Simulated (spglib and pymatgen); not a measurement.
```
Sb2S3
1.0
    3.87740     0.00000     0.00000
    0.00000    12.20111     0.00000
    0.00000     0.00000    11.21426
Sb S
8 12
Direct
  0.50000   0.71480   0.17430
  0.00000   0.28520   0.67430
  0.00000   0.60440   0.46630
  0.50000   0.39560   0.96630
  0.00000   0.78070   0.83060
  0.50000   0.21930   0.33060
  0.50000   0.88510   0.53230
  0.00000   0.11490   0.03230
  0.00000   0.62790   0.05580
  0.50000   0.37210   0.55580
  0.50000   0.54750   0.30980
  0.00000   0.45250   0.80980
  0.00000   0.78960   0.37270
  0.50000   0.21040   0.87270
  0.50000   0.87400   0.94080
  0.00000   0.12600   0.44080
  0.00000   0.94330   0.68540
  0.50000   0.05670   0.18540
  0.50000   0.69930   0.62290
  0.00000   0.30070   0.12290
```

### Question
Give the reciprocal lattice vectors (with 2π) and the volume of the Brillouin zone.

### Answer
rows in 1/Å:
```
1.6205  0.0000  0.0000
0.0000  0.5150  0.0000
0.0000  0.0000  0.5603
```

Zone volume 0.4676 Å⁻³.

### Question
How many irreducible k-points remain of a Γ-centred 6×2×2 mesh, with time reversal?

### Answer
16 of 24.

Structure: Materials Project mp-1189633, relaxed with DFT. Worked out with spglib and pymatgen to 0.01 Å.
